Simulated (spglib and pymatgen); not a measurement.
# NdGa2Pt3 structure problem

This cell was written in a non-standard basis with a shifted origin.

```yaml
crystal:
  lattice:
    - [-1.26647, 1.24649, 5.29416]
    - [-2.65320, 2.57371, -4.18598]
    - [-2.78681, -2.86141, 0.00705]
  atoms:
    - { symbol: Ga, position: [0.91841, 0.24542, 0.59707] }
    - { symbol: Ga, position: [0.25175, 0.91209, 0.59707] }
    - { symbol: Nd, position: [0.58508, 0.57875, 0.59707] }
    - { symbol: Pt, position: [0.08508, 0.57875, 0.09707] }
    - { symbol: Pt, position: [0.58508, 0.07875, 0.09707] }
    - { symbol: Pt, position: [0.08508, 0.07875, 0.09707] }
```

Task: Reduce this cell to its standard setting and name the space group.

Result: Hexagonal, point group 6/mmm, Pearson symbol hP6; the primitive cell holds 6 atoms. Sites, in one of the equivalent choices of origin:

Space group P6/mmm (No. 191); a = 5.5844 Å, b = 5.5844 Å, c = 3.9943 Å, α = 90.00°, β = 90.00°, γ = 120.00°

```tsv
atom	site	symmetry	x	y	z
Nd	1a	6/mmm	0.0000	0.0000	0.0000
Ga	2c	-6m2	0.3333	0.6667	0.0000
Pt	3g	mmm	0.5000	0.5000	0.5000
```

The structure is the DFT-relaxed one (GGA, GGA+U or r2SCAN) of Materials Project entry mp-1220219. Analysis: spglib and pymatgen, 0.01 Å.
